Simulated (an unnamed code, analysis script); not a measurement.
# Free-standing square Re monolayer, spacing 2.904 Å: anisotropy, cost against accuracy, part 2 of 2

Wanted: the easy axis, the anisotropy energy and the orbital moments of a free-standing square Re monolayer, spacing 2.904 Å, with the cost of each level.

unnamed code; PBE, PAW set soft_1.

So far, largest orbital moment of the d or f shell (μB): step 5 (moments in plane, along a, mesh 13×13×1) 0.202; step 6 (direction in plane, across a) 0.202.

### Step 8. Force theorem on 19×19×1

Level of this step: unnamed-code DFT, anisotropy from one collinear run by second variation and the force theorem; PBE, PAW set soft_1; PAW set soft_1 (unnamed code).

The force theorem adds spin–orbit coupling to the states of one collinear run, with charge and longitudinal magnetisation frozen, and gives all directions at once.

input.yaml

```yaml
crystal:
  lattice:
    - [2.904, 0.0, 0.0]
    - [0.0, 2.904, 0.0]
    - [0.0, 0.0, 14.0]
  atoms:
    - { symbol: Re, position: [0.0, 0.0, 0.5], spin: 0.99 }
magnetization:
  spin_polarized: true
kpoints:
  mp_grid: { grid: [19, 19, 1] }
hamiltonian:
  xc: pbe
  pseudopotentials: { kind: paw, paw: { folder: soft_1 } }
scf:
  occupations: { method: fermi_dirac, width: 0.1 }
  max_iter: 120
  convergence: { dr2_threshold: 1.0e-08 }
  lower_state_search: "off"
basis:
  ecutwfc: 420.0
output:
  eigenstates:
    nscf_kmesh: { grid: [19, 19, 1] }
    top_band: c54
    magnetocrystalline_anisotropy:
      directions:
        - [0, 0, 1]
        - [1.0, 0.0, 0.0]
        - [0.0, 1.0, 0.0]
        - [0.707107, 0.0, 0.707107]
checkpoint:
  read: start
```

Run with:

```bash
$ dft run input.yaml --threads 1 --pin off --max-ram 2048MiB --backend cpu --events-out ev --progress --plain --runs-dir out
```

Numbers of over 12 decimals in the logs are rounded to 6 here.

The log of the run:

```text
Warning: checkpoint.read: spin seed differs: saved <digest>, current <digest>; the loaded state replaces the seed-built initial guess (but the starting_ns of a DFT+U solve that opens without the state's occupation matrices), so the run may converge into the producing seed's basin, or, where the symmetry group that follows from this deck's starting moments and starting_ns does not hold the saved magnetisation, lose th [...]
[...]
Crystal: 1 atoms, lattice volume = 118.065 Å³
Basis set: ecut = 420 eV, 2291 PW (Γ)
Bands: 12, of which v1, the nominal top of the filled ones, is band 8 counted from 1 (7 counted from 0)
Symmetry: 16 space group operations
[...]
k-points: 55 of 361
[...]
SCF iter   1: F=—  HF=-10864.685359 eV  |F-HF|=—  |Δ(HF+E_count)|=         —  Δρ=1.19e-6 (↑1.19e-6 ↓1.00e-6)  dr2=1.29e-9  dr2_m=1.02e-9  M=1.309 μB ∫|m|=1.312 μB  β_m=0.30  ethr=1.18e-7  ⟨swp⟩=4.2  Hψ=12232  notcnv=0
eigensolver tolerance schedule: the retry pair's looser diagonalisation over-reported the residual by 13677.64 of it (diagonalisation noise at 1.08 of the residual, at the tolerance the schedule requests for it); recorded, not acted on — ethr = c·dr2/N_el stays at c = 1.0e-1
[...]
SCF iter   2: F=—  HF=-10864.685359 eV  |F-HF|=—  |Δ(HF+E_count)|=   6.11e-7  Δρ=8.22e-7 (↑8.22e-7 ↓7.93e-7)  dr2=7.82e-10  dr2_m=5.66e-10  M=1.309 μB ∫|m|=1.312 μB  β_m=0.65  ethr=8.59e-12  ⟨swp⟩=6.8  Hψ=5398  notcnv=0
SCF iter   3: F=-10864.685359 eV  HF=-10864.685359 eV  |F-HF|=1.58e-10  |Δ(HF+E_count)|=   1.47e-9  Δρ=4.33e-7 (↑4.32e-7 ↓4.33e-7)  dr2=1.86e-10  dr2_m=1.57e-10  M=1.309 μB ∫|m|=1.312 μB  ethr=5.21e-12  ⟨swp⟩=1.2  Hψ=3964  notcnv=0
SCF 1 converged in 3 iterations: F = -10864.685359 eV  dr2 = 1.86e-10
[...]
NSCF: frozen V_eff on 55 k-points
Magnetocrystalline anisotropy: 0 of 55 k-points coupled
Magnetocrystalline anisotropy: 55 of 55 k-points coupled
SCF converged after 3 iterations
Magnetization: 1.3090 μB (8.1545 up, 6.8455 down)
Absolute magnetization: 1.3122 μB (∫|ρ↑−ρ↓|, with the PAW one-centre terms)
[...]
Per-site moments (μB) at R_I (Å): [(0.986688, 1.1979)]
Free energy (F): -10864.685359 eV
[...]
Internal energy: -10864.630170 eV  (E = F + TS)
E sigma→0 (E₀):  -10864.657765 eV
Entropy (-TS):   -0.055189 eV (-55.189 meV/atom)
Fermi energy:    -1.356457 eV
[...]
--- Band table (eV; the first three rows and the last of 110) ---
  k-point 0 ↑: bands = [... 4 lower, -6.7526, -4.3859, -3.2061, -0.5239, -0.5239, -0.3536, 0.6634, 3.3227]
  k-point 1 ↑: bands = [... 4 lower, -6.6794, -4.3392, -3.1846, -0.9016, -0.5163, 0.0128, 0.5997, 3.3694]
  k-point 2 ↑: bands = [... 4 lower, -6.4689, -4.1957, -3.1206, -1.3591, -0.4944, 0.4213, 0.4458, 3.5091]
  k-point 54 ↓: bands = [... 4 lower, -4.2580, -2.0956, -2.0818, 0.3834, 2.3824, 4.0733, 4.5810, 8.1498]
```

Elapsed: 63 s, on 1 thread of Arm Neoverse V2, shared host; peak memory 0.56 GiB.

magnetocrystalline_anisotropy.tsv:

```text
# direction_x	direction_y	direction_z	energy_mev	energy_tetrahedra_mev	beyond_first_order_mev	atom_0_mev	spread_mev	spread_tetrahedra_mev	orbital_0_along_direction_mub
# format = dft-magnetocrystalline-anisotropy/3
# nscf_kmesh_grid = 19 19 1
# nscf_kmesh_shift = 0 0 0
# n_bands = 62
# occupation_method = fermi_dirac
# smearing_width_ev = 0.1
# xc_rung = gga
# a1_ang = 2.904 0 0
# a2_ang = 0 2.904 0
# a3_ang = 0 0 14
# atom = 0 Re 0 0 0.5
# kernel_functional = own
# kernel_scale = 1.20627
# goldstone_residual = 0.043801
# bands_end_over_fermi_ev = 33.9402
# easy_direction_run = 0
# easy_direction_tetrahedra = 0
0	0	1	0	0	0.0492145	0	0	0	-0.0251983
1	0	0	4.32561	2.51548	0.467184	1.26587	4.53167	12.3034	0.120626
0	1	0	4.32561	2.51548	0.467184	1.26587	4.53167	12.3034	0.120626
0.707107	0	0.707107	2.23153	1.43869	0.250962	0.724654	1.8638	5.50228	0.0478271
```

### Step 9. Moments along the normal, mesh 19×19×1, locked

The same with the directions locked, which keeps moments from canting off the axis.

input.yaml, the sections that differ from step 8:

```yaml
crystal:
  lattice:
    - [2.904, 0.0, 0.0]
    - [0.0, 2.904, 0.0]
    - [0.0, 0.0, 14.0]
  atoms:
    - { symbol: Re, position: [0.0, 0.0, 0.5], spin: 0.99, spin_axis: [0.0, 0.0, 1.0] }
hamiltonian:
  xc: pbe
  pseudopotentials: { kind: paw_fr, paw: { folder: soft_1 } }
magnetization:
  noncollinear: true
  spin_orbit: true
  spin_locking: { lock_directions: true }
output:
  hubbard: { sites: [{ species: Re, l: d }] }
# kpoints, scf, basis: as in step 8
# checkpoint: removed
```

The log of the run:

```text
[...]
Crystal: 1 atoms, lattice volume = 118.065 Å³
Basis set: ecut = 420 eV, 2291 PW (Γ)
Bands: 24, of which v1, the nominal top of the filled ones, is band 15 counted from 1 (14 counted from 0)
Symmetry: 8 space group operations + 8 with time reversal
[...]
k-points: 55 of 361 (time reversal used)
Projection manifold: j_resolved (fully-relativistic pseudo-atomic orbitals)
[...]
k-point 1: bands = [... 11 lower, -4.0910, -3.1197, -1.7633, -0.7959, -0.3763, -0.3036, 0.0589, 0.1647, ... 5 higher]
  k-point 2: bands = [... 11 lower, -3.9497, -3.0579, -1.7892, -1.1416, -0.7536, -0.3532, 0.1464, 0.4697, ... 5 higher]
  k-point 54: bands = [... 11 lower, -2.5452, -2.3922, -1.9402, -1.4454, 0.3602, 2.0029, 2.3487, 3.2974, ... 5 higher]
--- Occupation matrices: 1 shell (Löwdin-built; ε = 2.00e-2, provisional) ---
  Re0 d_5D: site group D4h (4/mmm)
[...]
[key lines of the parts left out:]
SCF converged after 14 iterations
Magnetization: |M| = 1.1783 μB,  M = (+0.0000, -0.0000, +1.1783) μB
Free energy (F): -10891.673571 eV
Fermi energy:    -1.362907 eV
```

It took 52 s on 1 thread; peak memory 0.62 GiB.

It ends ferromagnetic, with 0.893 μB on the largest site. The orbital moment of Re no. 1 has a size of 0.0079 μB.

### Step 10. Moments along the normal, mesh 25×25×1

The anisotropy is a small difference of large sums over k, so the mesh is changed to 25×25×1.

input.yaml: that of step 9 with these lines changed.

```diff
@@ -8,3 +8,3 @@
 kpoints:
-  mp_grid: { grid: [19, 19, 1] }
+  mp_grid: { grid: [25, 25, 1] }
 hamiltonian:
@@ -22,3 +22,2 @@
   spin_orbit: true
-  spin_locking: { lock_directions: true }
 output:
```

The log of the run:

```text
[...]
Crystal: 1 atoms, lattice volume = 118.065 Å³
Basis set: ecut = 420 eV, 2291 PW (Γ)
Bands: 24, of which v1, the nominal top of the filled ones, is band 15 counted from 1 (14 counted from 0)
Symmetry: 8 space group operations + 8 with time reversal
[...]
k-points: 91 of 625 (time reversal used)
Projection manifold: j_resolved (fully-relativistic pseudo-atomic orbitals)
[...]
k-point 1: bands = [... 11 lower, -4.1010, -3.1308, -1.7626, -0.7047, -0.3821, -0.1968, -0.0416, 0.1678, ... 5 higher]
  k-point 2: bands = [... 11 lower, -4.0205, -3.0948, -1.7650, -0.9920, -0.5336, -0.3691, 0.1613, 0.2708, ... 5 higher]
  k-point 90: bands = [... 11 lower, -2.5527, -2.3909, -1.9390, -1.4430, 0.3683, 2.0920, 2.4669, 3.2915, ... 5 higher]
--- Occupation matrices: 1 shell (Löwdin-built; ε = 2.00e-2, provisional) ---
  Re0 d_5D: site group D4h (4/mmm)
[...]
[key lines of the parts left out:]
SCF converged after 18 iterations
Magnetization: |M| = 1.1957 μB,  M = (+0.0000, +0.0000, +1.1957) μB
Free energy (F): -10891.671831 eV
Fermi energy:    -1.360281 eV
```

Run time: 78 s. Hardware: 1 thread; peak memory 0.75 GiB.

It ends ferromagnetic, with 0.905 μB on the largest site. The orbital moment of Re no. 1 has a size of 0.0054 μB.

### Step 11. Moments along the normal, mesh 32×32×1

The anisotropy is a small difference of large sums over k, so the mesh is changed to 32×32×1.

input.yaml: that of step 10 with these lines changed.

```diff
@@ -8,3 +8,3 @@
 kpoints:
-  mp_grid: { grid: [25, 25, 1] }
+  mp_grid: { grid: [32, 32, 1] }
 hamiltonian:
```

The log of the run:

```text
[...]
Crystal: 1 atoms, lattice volume = 118.065 Å³
Basis set: ecut = 420 eV, 2291 PW (Γ)
Bands: 24, of which v1, the nominal top of the filled ones, is band 15 counted from 1 (14 counted from 0)
Symmetry: 8 space group operations + 8 with time reversal
[...]
k-points: 153 of 1024 (time reversal used)
Projection manifold: j_resolved (fully-relativistic pseudo-atomic orbitals)
[...]
k-point 1: bands = [... 11 lower, -4.1143, -3.1353, -1.7645, -0.6406, -0.3836, -0.1279, -0.1087, 0.1666, ... 5 higher]
  k-point 2: bands = [... 11 lower, -4.0654, -3.1133, -1.7624, -0.8705, -0.3854, -0.3765, 0.1334, 0.1642, ... 5 higher]
  k-point 152: bands = [... 11 lower, -2.5569, -2.3944, -1.9440, -1.4385, 0.3742, 2.2538, 2.6505, 3.2510, ... 5 higher]
--- Occupation matrices: 1 shell (Löwdin-built; ε = 2.00e-2, provisional) ---
  Re0 d_5D: site group D4h (4/mmm)
[...]
[key lines of the parts left out:]
SCF converged after 18 iterations
Magnetization: |M| = 1.1941 μB,  M = (+0.0000, +0.0000, +1.1941) μB
Free energy (F): -10891.671908 eV
Fermi energy:    -1.360465 eV
```

It took 2.2 min on 1 thread; peak memory 1 GiB.

It ends ferromagnetic, with 0.904 μB on the largest site. The orbital moment of Re no. 1 has a size of 0.0053 μB.

The spin–orbit runs not shown (13) differ from those above in the direction alone.

### Step 12. Analysis

Moments typed tilted by 45 degrees turned away from that direction in at least one run, so that direction is left out.

Directions (Cartesian, up to a sign that does not matter): normal = (0, 0, 1); in plane, along a = (1, 0, 0); in plane, across a = (0, 1, 0).

Energies by direction:

```tsv
method	basis	mesh	smearing (eV)	E normal (meV/cell)	E in plane, along a (meV/cell)	E in plane, across a (meV/cell)	cost of the runs that converged (core minutes)
self-consistent	PAW set soft_1	13x13x1	0.1	0	4.573	4.573	3.177
self-consistent	PAW set soft_1	19x19x1	0.1	0	3.592	3.592	6.769
force theorem	PAW set soft_1	19x19x1	0.1	0	4.326	4.326	1.052
self-consistent, locked	PAW set soft_1	19x19x1	0.1	0	3.592	3.592	5.672
self-consistent	PAW set soft_1	25x25x1	0.1	0	3.583	3.583	9.287
self-consistent	PAW set soft_1	32x32x1	0.1	0	3.676	3.676	15.83
```

Atoms are numbered from 1 in the order of the input (the log counts from 0); those that repeat these sizes, with either sign, are left out. Spin and orbital moments of the d and f shells:

```tsv
method	basis	mesh	direction	atom	shell spin along it (μB)	orbital moment along it (μB)
self-consistent	PAW set soft_1	13x13x1	normal	Re no. 1	1.058	-0.006
self-consistent	PAW set soft_1	13x13x1	in plane, along a	Re no. 1	1.036	0.2018
self-consistent	PAW set soft_1	13x13x1	in plane, across a	Re no. 1	1.036	0.2018
self-consistent	PAW set soft_1	19x19x1	normal	Re no. 1	1.054	-0.0079
self-consistent	PAW set soft_1	19x19x1	in plane, along a	Re no. 1	1.042	0.2015
self-consistent	PAW set soft_1	19x19x1	in plane, across a	Re no. 1	1.042	0.2015
self-consistent, locked	PAW set soft_1	19x19x1	normal	Re no. 1	1.054	-0.0079
self-consistent, locked	PAW set soft_1	19x19x1	in plane, along a	Re no. 1	1.042	0.2015
self-consistent, locked	PAW set soft_1	19x19x1	in plane, across a	Re no. 1	1.042	0.2015
self-consistent	PAW set soft_1	25x25x1	normal	Re no. 1	1.067	-0.0054
self-consistent	PAW set soft_1	25x25x1	in plane, along a	Re no. 1	1.054	0.2079
self-consistent	PAW set soft_1	25x25x1	in plane, across a	Re no. 1	1.054	0.2079
self-consistent	PAW set soft_1	32x32x1	normal	Re no. 1	1.065	-0.0053
self-consistent	PAW set soft_1	32x32x1	in plane, along a	Re no. 1	1.053	0.2065
self-consistent	PAW set soft_1	32x32x1	in plane, across a	Re no. 1	1.053	0.2065
```

### Step 13. Outcome

```
easy direction among those tried, spin–orbit part         : normal
hardest less easiest direction, mesh 32x32x1              : 3.68 meV a cell of 1 atom
orbital moment of Re no. 1 along its axis, moments normal : -0.0053 μB
```

The easy direction among those tried is normal, by 3.68 meV a cell against the hardest one tried, on the mesh 32x32x1. All levels agree on the spin–orbit part's easy direction. E(in plane, along a) − E(normal) runs from 3.58 to 4.57 meV over the levels, while their cost spans 1.1 to 16 core minutes. The size of the anisotropy is not settled between the levels. These are free energies at a smearing of 0.1 eV; extrapolated to zero smearing, E(in plane, along a) − E(normal) on the finest mesh is 1.87 meV in place of 3.68. Summed by tetrahedra, the force-theorem run gives 2.52 meV for E(in plane, along a) − E(normal) in place of 4.33, so the result still hangs on the treatment of the Fermi surface. The two directions in the plane give one energy. On Re no. 1 the orbital moment's part along the typed axis, for moments normal, is opposed to the spin, 0.50 % of it. Magnetic dipole terms are not in these energies. Point dipoles of the size of the site spins add -0.012 meV for «in plane, along a» and -0.012 meV for «in plane, across a» against «normal», which leaves the lowest direction as it is. All of this holds for the ferromagnetic order, the only one run; whether the real compound orders so is not tested. Energies are free energies at a smearing of 0.1 eV, and with partly filled levels differences shift, at times strongly, as the smearing goes to zero. The cell was taken as built, with atoms unrelaxed. In doubt: the program's search for lower states was switched off, so a lower magnetic state than those reached may exist.

[Logs and program files are shortened in this print: banners, set-up blocks, solver, clock and traceback lines can be left out without a mark of their own.]

[Logs are printed without paths, hosts, clocks, repeated set-up lines and the standing remarks that a program may print on its own settings, such as how far it seeks lower states.]

[Hosts, paths, dates, database ids (printed as entryN), source tags and the programs' standing remarks are cut or masked in the printed files.]
